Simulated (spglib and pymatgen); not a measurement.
```
AlV3
1.0
    4.78956     0.00000     0.00000
    0.00000     4.78956     0.00000
    0.00000     0.00000     4.78956
Al V
2 6
Cartesian
  0.00000   0.00000   0.00000
  2.39478   2.39478   2.39478
  1.19739   0.00000   2.39478
  3.59217   0.00000   2.39478
  2.39478   3.59217   0.00000
  2.39478   1.19739   0.00000
  0.00000   2.39478   3.59217
  0.00000   2.39478   1.19739
```

### Question
Give the reciprocal lattice vectors (with 2π) and the volume of the Brillouin zone.

### Answer
rows in 1/Å:
```
1.3119  0.0000  0.0000
0.0000  1.3119  0.0000
0.0000  0.0000  1.3119
```

Zone volume 2.258 Å⁻³.

### Question
Reduce the Γ-centred 7×7×7 Monkhorst–Pack mesh by symmetry and time reversal: how many points are left?

### Answer
20 of 343.

The structure is the DFT-relaxed one (GGA, GGA+U or r2SCAN) of Materials Project entry mp-1387. Worked out with spglib and pymatgen to 0.01 Å.
